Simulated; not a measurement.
Input and output of a self-consistent single point for Be2C (Fm-3m, 3 atoms in the cell) (unnamed code).

Method: PBE (plane waves, PAW; the unnamed code).

The change in words: lattice scaled by 0.98. Reference geometry:
```
CELL_PARAMETERS angstrom
      0.00000     2.15685     2.15685
      2.15685     0.00000     2.15685
      2.15685     2.15685     0.00000
ATOMIC_POSITIONS crystal
  Be 0.75000 0.75000 0.75000
  Be 0.25000 0.25000 0.25000
  C  0.00000 0.00000 0.00000
```

Reference input (self-consistent single point, DFT, PBE, plane waves, default PAW files): basis.ecutwfc = 30.9 Ry; kpoints.mp_grid.grid = 7 7 7; hamiltonian.xc = pbe; hamiltonian.pseudopotentials = {kind: paw} (the program's default PAW files); scf.occupations.method = fermi_dirac; scf.occupations.width = 0.0007 Ry. This run's input differs from it in these lines:

```diff
@@ -3,5 +3,5 @@
   lattice:
-    - [0.00000000, 2.15684900, 2.15684900]
-    - [2.15684900, 0.00000000, 2.15684900]
-    - [2.15684900, 2.15684900, 0.00000000]
+    - [0.00000000, 2.11371200, 2.11371200]
+    - [2.11371200, 0.00000000, 2.11371200]
+    - [2.11371200, 2.11371200, 0.00000000]
   atoms:
```

Output, abridged:

```
SCF iter   1: F=—  HF=-437.104008 eV  |F-HF|=—  |Δ(HF+E_count)|=         —  Δρ=7.63e-4  dr2=3.23e-5  ethr=1.77e-3  ⟨swp⟩=6.1  Hψ=1203  notcnv=0
all-band conjugate gradients solve this SCF's bands
preconditioner: auto → none
SCF iter   2: F=—  HF=-437.104326 eV  |F-HF|=—  |Δ(HF+E_count)|=   3.18e-4  Δρ=3.94e-4  dr2=8.34e-6  ethr=4.04e-7  ⟨swp⟩=2.2  Hψ=459  notcnv=0
SCF iter   3: F=—  HF=-437.104315 eV  |F-HF|=—  |Δ(HF+E_count)|=   1.09e-5  Δρ=2.37e-4  dr2=1.04e-5  ethr=1.04e-7  ⟨swp⟩=2.0  Hψ=240  notcnv=0
SCF iter   4: F=—  HF=-437.104312 eV  |F-HF|=—  |Δ(HF+E_count)|=   3.45e-6  Δρ=2.58e-5  dr2=1.27e-7  ethr=1.04e-7  ⟨swp⟩=2.5  Hψ=233  notcnv=0
iter 5 did not close the SCF: its close was put off for the readings that it lacked (scf_convergence_deferred on its scf_iter line)
SCF iter   5: F=-437.104312 eV  HF=-437.104312 eV  |F-HF|=2.03e-9  |Δ(HF+E_count)|=   3.14e-8  Δρ=4.18e-6  dr2=3.15e-9  ethr=1.58e-9  ⟨swp⟩=2.4  Hψ=237  notcnv=0
SCF iter   6: F=-437.104312 eV  HF=-437.104312 eV  |F-HF|=1.92e-11  |Δ(HF+E_count)|=  5.31e-10  Δρ=4.47e-7  dr2=3.37e-11  ethr=3.94e-11  ⟨swp⟩=1.4  Hψ=482  notcnv=0
SCF 1 converged in 6 iterations: F = -437.104312 eV  dr2 = 3.37e-11
Free energy (F): -437.104312 eV
Internal energy: -437.104312 eV  (E = F + TS)
E sigma→0 (E₀):  -437.104312 eV
Fermi energy:    11.155877 eV
--- Forces (eV/Å), atoms counted from 1 ---
  atom   1  Be    -0.00000000    -0.00000000    -0.00000000
   [... zero for the other atoms too ...]
--- Stress (GPa, compression-positive) ---
       16.159886       0.000000       0.000000
        0.000000      16.159886       0.000000
        0.000000      -0.000000      16.159886
  P = ⅓ Tr σ = 16.1599 GPa (161.599 kbar)
  The stress holds the Pulay correction. Without it, at fixed plane waves, as pw.x and ABINIT print it: P = 15.8638 GPa
```

The run converged in 6 iterations. Against the reference run the free energy rises by 21.7 meV/atom, the pressure goes from 2.08 to 16.16 GPa and the gap on the mesh goes from 1.413 to 1.444 eV.

The starting cell comes from a database of computed structures (which also holds hypothetical and non-ambient phases and stackings), without a prior relaxation at this level. Its lattice was rescaled by a random factor within 2.5 % of one. For this run, on top of that: lattice scaled by 0.98. With a pressure of about 16 GPa the cell is away from its equilibrium volume at this level. The unnamed code's pressure includes its estimate of the finite-basis (Pulay) stress.

Keys are those of the unnamed code.
